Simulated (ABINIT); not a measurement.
A self-consistent single point of AuAl₂ (I4mm, 3 atoms in the cell) with ABINIT.

Method of the run: PBE, PAW (JTH v2.0 PBE PAW) (plane waves; ABINIT).

```
AuAl2
1.0
    0.00000     3.01500     3.01500
    3.01500     0.00000     3.01500
    3.01500     3.01500     0.00000
Al Au
2 1
Cartesian
  1.50750   1.50750   1.50750
  4.52250   4.52250   4.52250
  0.00000   0.00000   0.05000
```

Reference input (self-consistent single point, DFT, PBE, plane waves, PAW (JTH v2.0 PBE PAW)): pseudos = [Al.GGA_PBE-JTH.xml, Au.GGA_PBE-JTH.xml]; ecut = 707 eV; pawecutdg = 1415 eV; pawxcdev = 0; ixc = 11; occopt = 3; tsmear = 0.00367493 Ha; ngkpt = 5 5 5; nshiftk = 1; shiftk = 0 0 0; potentials = JTH v2.0 PBE PAW; nband = 14. This run's input differs from it in these lines:

```diff
@@ -20,7 +20,7 @@
 ixc 11
-occopt 3
-tsmear 0.00367493
+occopt 6
+tsmear 0.01102480
 nband 14
 kptopt 1
-ngkpt 5 5 5
+ngkpt 8 8 8
 nshiftk 1
```

Output, abridged:

```
--- !BeginCycle
solver: {iscf: 17, nstep: 50, nline: 4, wfoptalg: 10, }
tolerances: {tolvrs: 1.00E-12, }
...

     iter   Etot(hartree)      deltaE(h)  residm     nres2
 ETOT  1  -38.342017179779    -3.834E+01 1.315E-01 4.240E+01
 ETOT  2  -38.551940487493    -2.099E-01 2.350E-02 4.017E+01
 ETOT  3  -38.403792167513     1.481E-01 1.723E-02 4.811E+00
 ETOT  4  -38.414886086066    -1.109E-02 4.373E-03 3.657E+00
 ETOT  5  -38.412812282100     2.074E-03 2.211E-03 2.189E+00
   [... 24 lines left out ...]
 ETOT 30  -38.414408930231     7.105E-14 2.190E-05 1.865E-10
 ETOT 31  -38.414408930231    -9.237E-14 1.426E-05 5.075E-12
 ETOT 32  -38.414408930232    -4.405E-13 1.836E-05 3.658E-11
 ETOT 33  -38.414408930231     2.345E-13 1.188E-05 9.714E-13
 At SCF step   33       nres2   =  9.71E-13 < tolvrs=  1.00E-12 =>converged.

 Cartesian components of stress tensor (hartree/bohr^3)
  sigma(1 1)= -5.37292986E-05  sigma(3 2)=  0.00000000E+00
  sigma(2 2)= -5.37292986E-05  sigma(3 1)=  0.00000000E+00
  sigma(3 3)= -5.03020805E-05  sigma(2 1)=  0.00000000E+00

 ----iterations are completed or convergence reached----

 reduced coordinates (array xred) for    3 atoms
       0.250000000000      0.250000000000      0.250000000000
       0.750000000000      0.750000000000      0.750000000000
       0.008292000000      0.008292000000      0.991708000000
 cartesian forces (eV/Angstrom) at end:
    1      0.00000000000000    -0.00000000000000     0.20026786213745
    2     -0.00000000000000     0.00000000000000     0.20026786213745
   [... lines left out ...]
 Fermi (or HOMO) energy (hartree) =   0.27946   Average Vxc (hartree)=  -0.36714
 Fermi (or HOMO) energy (eV) =   7.60441   Average Vxc (eV)=  -9.99037
   [... lines left out ...]
'-kT*entropy'       :  6.73375409772782E-05
total_energy        : -3.84144080050420E+01
total_energy_eV     : -1.04530920197985E+03
...

-Cartesian components of stress tensor (GPa)         [Pressure=  1.5472E+00 GPa]
- sigma(1 1)= -1.58077027E+00  sigma(3 2)=  0.00000000E+00
- sigma(2 2)= -1.58077027E+00  sigma(3 1)=  0.00000000E+00
- sigma(3 3)= -1.47993805E+00  sigma(2 1)=  0.00000000E+00

 Calculation completed.
```

The run converged in 33 iterations. Against the reference run the free energy goes up by 10.8 meV/atom, the pressure moves little (1.47 to 1.55 GPa) and the largest force moves little (0.396 to 0.401 eV/Å).

The starting cell has typed, rounded lattice constants, without a prior relaxation at this level. Its lattice was rescaled by up to half a per cent. One atom was moved a little off its site on purpose.

Cost on one core of a shared machine: roughly 2 min.
